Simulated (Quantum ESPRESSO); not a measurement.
Troubleshooting Quantum ESPRESSO: a failed run on MoS₂ (P6_3/mmc, 6 atoms in the cell). The aim is a self-consistent single point with DFT, LDA (PZ), plane waves, GBRV 1.5 ultrasoft (LDA) pseudopotentials.

The input file:

```fortran
&CONTROL
 calculation = 'scf'
 prefix = 'mos2'
 outdir = './tmp/'
 pseudo_dir = './'
 tprnfor = .true.
 tstress = .true.
/
&SYSTEM
 ibrav = 0
 celldm(1) = 5.9365198185
 nat = 6
 ntyp = 2
 ecutwfc = 40
 ecutrho = 320
 occupations = 'fixed'
 nbnd = 32
/
&ELECTRONS
 conv_thr = 1.0e-11
/
ATOMIC_SPECIES
Mo    95.9500  mo_lda_v1.uspp.F.UPF
S     32.0600  s_lda_v1.4.uspp.F.UPF
ATOMIC_POSITIONS {angstrom}
Mo    0.0000000000    0.0000000000    0.2500012126
Mo    0.0000000000    0.0000000000    0.7500036378
S     0.3333337566    0.6666677117    0.3677367598
S     0.6666673295    0.3333324955    0.6322550941
S     0.6666673295    0.3333324955    0.8677391850
S     0.3333337566    0.6666677117    0.1322656655
K_POINTS {automatic}
10 10 2  0 0 0
CELL_PARAMETERS {alat}
   1.0000000000     0.0000000000     0.0000000000
  -0.4999998408     0.8660251837     0.0000000000
   0.0000000000     0.0000000000     4.1370835509
```

Output (repeated stretches shortened):

```
     G-vector sticks info
     --------------------
     sticks:   dense  smooth     PW     G-vecs:    dense   smooth      PW
     Sum         769     379    121                72475    25533    4399

     bravais-lattice index     =            0
     lattice parameter (alat)  =       5.9365  a.u.
     unit-cell volume          =     749.5845 (a.u.)^3
   [... lines left out ...]

     ./mo_lda_v1.uspp.F.UPF
     Pseudo is Ultrasoft + core correction, Zval = 14.0
     Using radial grid of  889 points,  6 beta functions with:
     Q(r) pseudized with  6 coefficients,  rinner =    1.000   1.000   1.000
                                                       1.000   1.000

     ./s_lda_v1.4.uspp.F.UPF
     Pseudo is Ultrasoft + core correction, Zval =  6.0
     Using radial grid of  907 points,  6 beta functions with:
     Q(r) pseudized with  8 coefficients,  rinner =    1.300   1.300   1.300
                                                       1.300   1.300

     atomic species   valence    mass     pseudopotential
     Mo               14.00    95.95000     Mo( 1.00)
     S                 6.00    32.06000     S ( 1.00)

     No symmetry found

   Cartesian axes

     site n.     atom                  positions (alat units)
         1        Mo     tau(   1) = (   0.0000000   0.0000000   0.0795809  )
         2        Mo     tau(   2) = (   0.0000000   0.0000000   0.2387428  )
         3        S      tau(   3) = (   0.1061075   0.2122151   0.1170588  )
         4        S      tau(   4) = (   0.2122150   0.1061071   0.2012608  )
         5        S      tau(   5) = (   0.2122150   0.1061071   0.2762207  )
         6        S      tau(   6) = (   0.1061075   0.2122151   0.0421031  )

     number of k points=   104

     Number of k-points >= 100: set verbosity='high' to print them.

     Dense  grid:    72475 G-vectors     FFT dimensions: (  36,  36, 144)

     Smooth grid:    25533 G-vectors     FFT dimensions: (  24,  24, 100)

     Initial potential from superposition of free atoms

     starting charge      51.9982, renormalised to      52.0000

     negative rho (up, down):  9.355E-04 0.000E+00

 %%%%%%%%%%%%%%%%%%%%%%%%%%%%%%%%%%%%%%%%%%%%%%%%%%%%%%%%%%%%%%%%%%%%%%%%%%%%%%
     Error in routine cdiaghg (77):
     S matrix not positive definite
 %%%%%%%%%%%%%%%%%%%%%%%%%%%%%%%%%%%%%%%%%%%%%%%%%%%%%%%%%%%%%%%%%%%%%%%%%%%%%%

     stopping ...
```

From the messages shown, name the fault and mend the input.

The fault is this: crystal numbers under an angstrom card; here the program stops on it instead of giving results. To fix it, make label and numbers agree, by changing either. The program stopped before any SCF iteration.

The sound input it was made from differs as follows (other fixes are possible):
```diff
- celldm(1) = 5.9365198185
+ celldm(1) = 5.9365190643
-ATOMIC_POSITIONS {angstrom}
-Mo    0.0000000000    0.0000000000    0.2500012126
-Mo    0.0000000000    0.0000000000    0.7500036378
-S     0.3333337566    0.6666677117    0.3677367598
-S     0.6666673295    0.3333324955    0.6322550941
-S     0.6666673295    0.3333324955    0.8677391850
-S     0.3333337566    0.6666677117    0.1322656655
+ATOMIC_POSITIONS {crystal}
+Mo    0.0000000000    0.0000000000    0.2500000000
+Mo    0.0000000000    0.0000000000    0.7500000000
+S     0.3333333333    0.6666666667    0.3677400000
+S     0.6666666667    0.3333333333    0.6322600000
+S     0.6666666667    0.3333333333    0.8677400000
+S     0.3333333333    0.6666666667    0.1322600000
-  -0.4999998408     0.8660251837     0.0000000000
-   0.0000000000     0.0000000000     4.1370835509
+  -0.5000000000     0.8660254038     0.0000000000
+   0.0000000000     0.0000000000     4.1370840765
```

With that input, the run converged in 16 iterations: free energy E − TS -5112.8428 eV; pressure 0.17 GPa; largest force (vector length) 0.375 eV/Å (DFT, LDA (PZ), plane waves, GBRV 1.5 ultrasoft (LDA) pseudopotentials).

On the sound input: the starting cell comes from a database of computed structures (which also holds hypothetical and non-ambient phases and stackings), without a prior relaxation at this level. Its lattice was rescaled by a random factor within 2.5 % of one. Spin polarisation is off.
